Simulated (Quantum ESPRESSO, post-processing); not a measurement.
# RbSrBr3 (cubic perovskite type): gap and tunnelling decay against the lattice constant, part 2 of 2

How does squeezing or stretching RbSrBr3 (cubic perovskite type) change its quality as a tunnel barrier?

Quantum ESPRESSO 7.5; plane-wave DFT, PBE, GBRV ultrasoft pseudopotentials.

So far. Step 6 (Self-consistent run, a = 6.001 Å): The run needed 8 iterations to bring the estimated error under 1e-09 Ry.

The structure was built from a prototype and need not be the compound's stable phase.

**9. Complex bands with pwcond.x, a = 6.181 Å (continued)**

K across = (0, 0) in the cell's reciprocal vectors; values within 0.0025 1/Å of each other count once, columns are sorted by size at each energy, a dash where no further value was kept. Im kz of the slowest decaying states against energy, zero at the highest filled level of the SCF mesh:

```
energy (eV)  decay 1 (Å⁻¹)  decay 2 (Å⁻¹)  decay 3 (Å⁻¹)
      -0.92           0.19          0.228          0.288
      -0.69          0.168          0.385          0.445
      -0.23          0.051          0.115           0.34
       0.00          0.169          0.317          0.461
       0.46          0.247          0.433           0.52
       0.69          0.267          0.462          0.524
       1.15          0.291          0.494          0.519
       1.38          0.297          0.502          0.513
       1.61            0.3          0.504          0.601
       2.07          0.297           0.48          0.502
       2.30          0.291          0.465          0.496
       2.76          0.265          0.432          0.477
       2.99          0.243          0.414          0.463
       3.45          0.163          0.379          0.429
       3.68          0.068          0.362          0.408
       3.91          0.345          0.384          0.499
       4.37          0.313          0.321          0.456
       4.60           0.28          0.295          0.431
       5.06           0.15          0.257          0.317
       5.29              0          0.234          0.331
       5.75          0.172          0.224          0.318
       5.98          0.116          0.126          0.246
```

**10. SCF with pw.x, a = 6.361 Å**

The input, a4.scf.in:

```
&control
  prefix = 'a4.scf'
  outdir = './out'
  pseudo_dir = './pseudo'
  calculation = 'scf'
  tprnfor = .true.
/
&system
  ibrav = 0
  nat = 5
  ntyp = 3
  ecutwfc = 40
  ecutrho = 200
  occupations = 'fixed'
  nbnd = 24
/
&electrons
  conv_thr = 1e-09
  mixing_beta = 0.6
  electron_maxstep = 120
/
ATOMIC_SPECIES
  Rb  85.4678  rb_pbe_v1.uspp.F.UPF
  Br  79.9040  br_pbe_v1.4.uspp.F.UPF
  Sr  87.6200  sr_pbe_v1.uspp.F.UPF
CELL_PARAMETERS angstrom
  6.36100000000000 0.00000000000000 0.00000000000000
  0.00000000000000 6.36100000000000 0.00000000000000
  0.00000000000000 0.00000000000000 6.36100000000000
ATOMIC_POSITIONS crystal
  Rb  0.000000000000 0.000000000000 0.000000000000
  Br  0.500000000000 0.500000000000 0.000000000000
  Sr  0.500000000000 0.500000000000 0.500000000000
  Br  0.500000000000 0.000000000000 0.500000000000
  Br  0.000000000000 0.500000000000 0.500000000000
K_POINTS automatic
  4 4 4 0 0 0
```

Started as:

```bash
$ OMP_NUM_THREADS=1 mpirun -n 4 pw.x -nk 4 -in a4.scf.in > a4.scf.out
```

Run time: 17 s. Hardware: 4 MPI ranks of Arm Neoverse V1, shared host; peak memory 0.64 GiB.

Numbers from this step:

```
free energy                          : -3599.2709 eV
valence top, on the run's zero       : 0.02526 eV
conduction bottom, on the run's zero : 3.603 eV
gap by band count                    : 3.578 eV
```

**11. Complex bands with pwcond.x, a = 6.361 Å**

The input, a4.cbs.in:

```
&inputcond
  outdir = './out'
  prefixl = 'a4.scf'
  band_file = 'a4.cbs'
  ikind = 0
  ewind = 4.0
  epsproj = 1e-05
  nz1 = 7
  energy0 = 5.98
  denergy = -0.23
/
3
  0.00000000 0.00000000 1.00000000
  0.50000000 0.00000000 1.00000000
  0.50000000 0.50000000 1.00000000
31
```

Started as:

```bash
$ OMP_NUM_THREADS=1 mpirun -n 4 pwcond.x -in a4.cbs.in > a4.cbs.out
```

It took 14 min on 4 MPI ranks; peak memory 0.58 GiB; 57 min of CPU time.

Numbers from this step:

- peak of the smallest κ at the zone centre: 0.303 Å⁻¹
- peak of the smallest κ at (1/2, 0): 0.348 Å⁻¹
- peak of the smallest κ at (1/2, 1/2): 0.381 Å⁻¹

K across = (0, 0) in the cell's reciprocal vectors; values within 0.0025 1/Å of each other count once, columns are sorted by size at each energy, a dash where no further value was kept. Im kz of the slowest decaying states against energy, zero at the highest filled level of the SCF mesh:

| energy (eV) | decay 1 (Å⁻¹) | decay 2 (Å⁻¹) | decay 3 (Å⁻¹) |
| --- | --- | --- | --- |
| -0.92 | 0.174 | 0.244 | 0.32 |
| -0.69 | 0.119 | 0.223 | 0.366 |
| -0.23 | 0.04 | 0.089 | 0.299 |
| 0.00 | 0.178 | 0.323 | 0.46 |
| 0.46 | 0.257 | 0.446 | 0.527 |
| 0.69 | 0.276 | 0.477 | 0.531 |
| 1.15 | 0.298 | 0.51 | 0.526 |
| 1.38 | 0.302 | 0.517 | 0.612 |
| 1.61 | 0.303 | 0.51 | 0.52 |
| 2.07 | 0.296 | 0.484 | 0.517 |
| 2.30 | 0.287 | 0.468 | 0.51 |
| 2.76 | 0.254 | 0.432 | 0.49 |
| 2.99 | 0.226 | 0.413 | 0.476 |
| 3.45 | 0.115 | 0.374 | 0.441 |
| 3.68 | 0.356 | 0.419 | 0.525 |
| 3.91 | 0.337 | 0.393 | 0.507 |
| 4.37 | 0.299 | 0.327 | 0.462 |
| 4.60 | 0.278 | 0.283 | 0.435 |
| 5.06 | 0.136 | 0.229 | 0.288 |
| 5.29 | 0.198 | 0.329 | 0.435 |
| 5.75 | 0.09 | 0.204 | 0.33 |
| 5.98 | 0.19 | 0.215 | 0.366 |

**12. The series side by side**

Energy, gap and decay by lattice constant:

```
a (Å)  energy over the lowest (eV a cell)  gap on the mesh (eV)  slowest κ at mid-gap (1/Å)      at k across  peak of κ at the zone centre (1/Å)
5.641                               0.448                  4.17                       0.285  the zone centre                               0.286
5.821                               0.098                  4.02                       0.292  the zone centre                               0.292
6.001                               0.000                  3.87                       0.296  the zone centre                               0.296
6.181                               0.086                  3.73                       0.300  the zone centre                               0.300
6.361                               0.304                  3.58                       0.301  the zone centre                               0.303
```

**13. Worked from the printed numbers**

Through 10 Å of barrier T ∝ exp(−2κd) is exp(−20 × 0.285) = 0.0033 at a = 5.641 Å and exp(−20 × 0.301) = 0.0024 at 6.361 Å, interfaces aside.

**14. Results**

- lattice constant of least energy: 5.997 Å
- at a = 5.641 Å: gap, slowest decay at mid-gap: 4.17 eV, 0.285 1/Å
- at a = 5.821 Å: gap, slowest decay at mid-gap: 4.02 eV, 0.292 1/Å
- at a = 6.001 Å: gap, slowest decay at mid-gap: 3.87 eV, 0.296 1/Å
- at a = 6.181 Å: gap, slowest decay at mid-gap: 3.73 eV, 0.300 1/Å
- at a = 6.361 Å: gap, slowest decay at mid-gap: 3.58 eV, 0.301 1/Å

In words: At a = 6.001 Å, the point nearest the energy minimum, the gap is 3.87 eV and the slowest state decays with κ = 0.296 1/Å at mid-gap (PBE, GBRV ultrasoft). A third-order Birch-Murnaghan fit puts the least energy at a = 5.997 Å. As the lattice grows from 5.64 to 6.36 Å the gap falls (4.17 to 3.58 eV) and the slowest decay at mid-gap rises (0.285 to 0.301 1/Å). Of the three points across the current, the slowest decay belongs to the zone centre throughout. In a two-band model κ at mid-gap is 0.5123 √(m* E_g/4) with m* in electron masses; the values here ask for m* of 0.30 to 0.39, while κ/E_g runs from 0.068 to 0.084 1/(Å eV). κ at mid-gap is interpolated between grid points. Where the gap is indirect this mass is a fitting number, not a band mass. The cubic structure is imposed; its stability was not tested, and many such compounds tilt or take other structures. Only three points across the current were solved, and the gap is that of the SCF mesh. A semilocal gap is too small, and so are decay constants deep inside it. Spin-orbit coupling is left out; depending on the atoms that carry the levels of interest, it can split and shift them by tens to hundreds of meV.

[Logs are printed without paths, hosts, clocks, repeated set-up lines and the standing remarks that a program may print on its own settings, such as how far it seeks lower states.]

[Hosts, paths, dates, database ids (printed as entryN), source tags and the programs' standing remarks are cut or masked in the printed files.]

[Maps of the electrostatic potential energy from the unnamed code leave out the sawtooth potential of an applied field or a dipole correction, so their vacuum need not be flat; planar profiles and work functions include it.]
